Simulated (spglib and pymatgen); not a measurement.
Space group P-1 (No. 2); a = 6.482 Å, b = 8.096 Å, c = 9.488 Å, α = 105.39°, β = 108.24°, γ = 101.44°

```tsv
atom	site	symmetry	x	y	z
Na	1d	-1	0.5000	0.0000	0.0000
Fe	1a	-1	0.0000	0.0000	0.0000
Fe	2i	1	0.2841	0.8116	0.2925
Fe	2i	1	0.0399	0.7182	0.5261
Fe	2i	1	0.3923	0.4576	0.1099
P	2i	1	0.2263	0.1465	0.7646
P	2i	1	0.9147	0.4109	0.1707
P	2i	1	0.4012	0.2321	0.3681
O	2i	1	0.6986	0.4579	0.0862
O	2i	1	0.8866	0.2130	0.0893
O	2i	1	0.2817	0.0376	0.2374
O	2i	1	0.1261	0.5351	0.1662
O	2i	1	0.2486	0.2749	0.4593
O	2i	1	0.6323	0.2355	0.4910
O	2i	1	0.0621	0.5466	0.6518
O	2i	1	0.4510	0.3627	0.2850
O	2i	1	0.4528	0.2621	0.7712
O	2i	1	0.2331	0.1906	0.9383
O	2i	1	0.7891	0.0520	0.2962
O	2i	1	0.0191	0.1862	0.6576
```

**Question.** List all atoms of the conventional cell.

**Answer.** 38 atoms, in fractional coordinates:

| atom | x | y | z |
|---|---|---|---|
| Na | 0.5000 | 0.0000 | 0.0000 |
| Fe | 0.0000 | 0.0000 | 0.0000 |
| Fe | 0.2841 | 0.8116 | 0.2925 |
| Fe | 0.7159 | 0.1884 | 0.7075 |
| Fe | 0.0399 | 0.7182 | 0.5261 |
| Fe | 0.9601 | 0.2818 | 0.4739 |
| Fe | 0.3923 | 0.4576 | 0.1099 |
| Fe | 0.6077 | 0.5424 | 0.8901 |
| P | 0.2263 | 0.1465 | 0.7646 |
| P | 0.7737 | 0.8535 | 0.2354 |
| P | 0.0853 | 0.5891 | 0.8293 |
| P | 0.9147 | 0.4109 | 0.1707 |
| P | 0.4012 | 0.2321 | 0.3681 |
| P | 0.5988 | 0.7679 | 0.6319 |
| O | 0.3014 | 0.5421 | 0.9138 |
| O | 0.6986 | 0.4579 | 0.0862 |
| O | 0.1134 | 0.7870 | 0.9107 |
| O | 0.8866 | 0.2130 | 0.0893 |
| O | 0.2817 | 0.0376 | 0.2374 |
| O | 0.7183 | 0.9624 | 0.7626 |
| O | 0.1261 | 0.5351 | 0.1662 |
| O | 0.8739 | 0.4649 | 0.8338 |
| O | 0.2486 | 0.2749 | 0.4593 |
| O | 0.7514 | 0.7251 | 0.5407 |
| O | 0.3677 | 0.7645 | 0.5090 |
| O | 0.6323 | 0.2355 | 0.4910 |
| O | 0.0621 | 0.5466 | 0.6518 |
| O | 0.9379 | 0.4534 | 0.3482 |
| O | 0.4510 | 0.3627 | 0.2850 |
| O | 0.5490 | 0.6373 | 0.7150 |
| O | 0.4528 | 0.2621 | 0.7712 |
| O | 0.5472 | 0.7379 | 0.2288 |
| O | 0.2331 | 0.1906 | 0.9383 |
| O | 0.7669 | 0.8094 | 0.0617 |
| O | 0.2109 | 0.9480 | 0.7038 |
| O | 0.7891 | 0.0520 | 0.2962 |
| O | 0.0191 | 0.1862 | 0.6576 |
| O | 0.9809 | 0.8138 | 0.3424 |

The structure is the DFT-relaxed one (GGA, GGA+U or r2SCAN) of Materials Project entry mp-1205097. Worked out with spglib and pymatgen to 0.01 Å.
